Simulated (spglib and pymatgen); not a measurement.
Nb4Te9I4O structure problem

Space group C2/c (No. 15); a = 23.1187 Å, b = 6.3085 Å, c = 20.8900 Å, α = γ = 90.00°, β = 122.50°

```csv
atom,site,symmetry,x,y,z
Nb,8f,1,0.0607,0.0561,0.3537
Nb,8f,1,0.0778,0.2974,0.2362
Te,8f,1,0.0544,0.0062,0.6270
Te,8f,1,0.0240,0.3544,0.4270
Te,8f,1,0.1676,0.3557,0.4012
Te,4e,2,0.0000,0.6957,0.2500
Te,8f,1,0.3253,0.4944,0.1673
I,8f,1,0.3628,0.3019,0.0137
I,8f,1,0.3319,0.0603,0.2803
O,4e,2,0.0000,0.2403,0.2500
```

**Question.** List the spots of the zero-order Laue zone for the beam along [010].

**Answer.** one of each Friedel pair, out to 0.31 1/Å (kinematic intensities, thin crystal, no double diffraction; above 0.5 % of the strongest):

```csv
hkl,g (1/Å),d (Å),I (%)
200,0.103,9.749,64
2 0 -2,0.104,9.580,62
002,0.114,8.809,34
4 0 -2,0.173,5.779,14
202,0.190,5.276,24
2 0 -4,0.192,5.196,30
400,0.205,4.874,13
4 0 -4,0.209,4.790,12
6 0 -2,0.265,3.779,1.5
6 0 -4,0.267,3.749,2.9
402,0.283,3.536,27
4 0 -6,0.288,3.471,99
204,0.295,3.388,5.2
2 0 -6,0.298,3.353,5.5
600,0.308,3.250,83
6 0 -6,0.313,3.193,9.2
```

Structure: Materials Project mp-558408, relaxed with DFT. Worked out with spglib and pymatgen to 0.01 Å.
